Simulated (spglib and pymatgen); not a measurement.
Simulated powder pattern, Cu Kα1, λ = 1.54056 Å (kinematic, ideal powder, no thermal factors, no anomalous dispersion; the 14 strongest lines at most, above 1 %, up to 2θ = 90°):

```
2θ (°)  I/Imax (%)
------  ----------
18.21          100
35.11           16
35.85           28
37.26          9.6
42.38           28
43.53           51
47.07           11
57.37          9.4
62.22           15
62.54           15
62.94          6.8
63.58          7.0
66.12          5.2
79.42          6.5
```

### Question
To which candidate does the pattern belong?
A) Li3Fe2NiO6, C2/m (No. 12), a = 13.1404 Å, b = 2.9245 Å, c = 5.9017 Å, α = γ = 90.00°, β = 103.35°
B) Li3Cr2NiO6, C2/m (No. 12), a = 12.8903 Å, b = 2.9449 Å, c = 5.8969 Å, α = γ = 90.00°, β = 103.24°
C) K2Li3NiO4, P2₁/c (No. 14), a = 5.5456 Å, b = 8.7958 Å, c = 10.9668 Å, α = γ = 90.00°, β = 111.50°
D) Fe4Ni3(PO4)6, P-1 (No. 2), a = 6.3802 Å, b = 8.0047 Å, c = 9.3278 Å, α = 104.49°, β = 108.50°, γ = 101.23°

### Answer
A, Li3Fe2NiO6, C2/m (No. 12), a = 13.1404 Å, b = 2.9245 Å, c = 5.9017 Å, α = γ = 90.00°, β = 103.35°

Other candidates: Fe4Ni3(PO4)6, DFT-relaxed, Materials Project mp-17258; Li3Cr2NiO6, DFT-relaxed, Materials Project mp-756842; K2Li3NiO4, DFT-relaxed, Materials Project mp-774432.

The structure is the DFT-relaxed one (GGA, GGA+U or r2SCAN) of Materials Project entry mp-757135. Worked out with spglib and pymatgen to 0.01 Å.
